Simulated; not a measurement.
Consider ZrSSe/PtSe2 (heterobilayer).

The cell holds 6 atoms: 1 Zr, 1 S, 3 Se and 1 Pt. Cell: a = 3.705 Å, b = 3.705 Å, c = 40.300 Å, α = 90.0°, β = 90.0°, γ = 120.0°. Regions: layer 1 (ZrSSe), 3 atoms (1 Zr, 1 S and 1 Se); layer 2 (PtSe2), 3 atoms (1 Pt and 2 Se). Vacuum lies along c.

```xyz
6
Lattice="3.7047 0.0000 0.0000 -1.8524 3.2084 0.0000 0.0000 0.0000 40.3000" Properties=species:S:1:pos:R:3
Zr    0.0000    0.0000   17.5059
S     0.0000    2.1389   18.9077
Se    1.8524    1.0695   15.8645
Pt    0.0000    2.1389   23.1099
Se    0.0000    0.0000   24.4355
Se    1.8524    1.0695   21.7917
```

The structure was relaxed with PBE-D3(BJ). In the band run's own cell and settings the largest force is 0.10 eV/Å. The runs that relaxed it are not among those shown. Spin-orbit coupling is left out unless a run names it.

Gaps computed with an electronic-structure code without a self-energy: PBE 0.43 eV.

Estimate the G0W0@PBE gap with 6×6×1 mesh, 706 empty bands, screening to 75 eV, PAW set soft_1 files.

About 1.14 eV: on its mesh the run moves the gap from 0.48 eV by +0.71 eV, and the mesh misses the edges by 0.05 eV. Bands and cutoff are finite, so the gap is not at the basis limit. The miss can reach some tenths of an eV and take either sign; the mesh is an error of its own. The mesh in the plane is coarse for a sheet; gap and any exciton binding can still move on denser ones. The runs have no spin polarisation. For a closed low-spin shell that is the natural state; where a d or f shell is open it is a constraint, and the gap is then not the crystal's own. With d states at the gap, one-shot GW leans hard on its start. The many-body steps are scalar-relativistic: spin-orbit coupling is not in them.

Wall times in the study that this comes from, which may hold more runs than are used here (PBE, ZrPtSe3S, 6 atoms, k-mesh 6×6×1, cutoff 420 eV), all on 4 threads of AMD EPYC 7R13 (Zen 3), shared host:

| run | empty bands | screening cutoff | frequencies | wall time |
| --- | --- | --- | --- | --- |
| SCF and bands | – | – | – | 11 s |
| G0W0 | 706 | 75 eV | contour deformation | 16 min |

[Paths, hosts, dates, memory and timing lines, banners, echoed tables and standing remarks are left out of the program output.]

[Logs are printed without paths, hosts, clocks, repeated set-up lines and the standing remarks that a program may print on its own settings, such as how far it seeks lower states.]

[Runs of the session that timed out or met a known fault of the program may be left out.]

[Cells called generated may have been cut or substituted from an entry of the Crystallography Open Database or the Materials Project.]

[Hosts, paths, dates, database ids (printed as entryN), source tags and the programs' standing remarks are cut or masked in the printed files.]
